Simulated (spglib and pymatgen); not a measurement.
Simulated powder pattern, Co Kα, λ = 1.79026 Å (kinematic, ideal powder, no thermal factors, no anomalous dispersion; the 14 strongest lines at most, above 1 %, up to 2θ = 90°):

| 2θ (°) | I/Imax (%) |
|---|---|
| 28.28 | 47 |
| 30.43 | 100 |
| 31.23 | 74 |
| 31.90 | 59 |
| 40.04 | 21 |
| 40.61 | 22 |
| 43.15 | 63 |
| 45.16 | 27 |
| 48.87 | 18 |
| 51.43 | 17 |
| 54.00 | 27 |
| 55.43 | 44 |
| 63.26 | 28 |
| 63.32 | 15 |

Problem. Which structure gives this pattern?
A) Sm2HfS5, Pnma (No. 62), a = 11.5613 Å, b = 7.8862 Å, c = 7.3281 Å, α = β = γ = 90.00°
B) Sm3TmS4, Pmmm (No. 47), a = 3.9458 Å, b = 5.6147 Å, c = 7.9447 Å, α = β = γ = 90.00°
C) Sm4EuS5, R-3m, hexagonal axes (No. 166), a = b = 4.0439 Å, c = 48.9213 Å, α = β = 90.00°, γ = 120.00°
D) Nd2HfS5, Pnma (No. 62), a = 11.5727 Å, b = 7.9960 Å, c = 7.3680 Å, α = β = γ = 90.00°

Solution. A, Sm2HfS5, Pnma (No. 62), a = 11.5613 Å, b = 7.8862 Å, c = 7.3281 Å, α = β = γ = 90.00°

Other candidates: Sm4EuS5, DFT-relaxed, Materials Project mp-1219173; Nd2HfS5, DFT-relaxed, Materials Project mp-1196123; Sm3TmS4, DFT-relaxed, Materials Project mp-1219179.

Structure: Materials Project mp-1202520, relaxed with DFT. (spglib and pymatgen; tolerance 0.01 Å.)
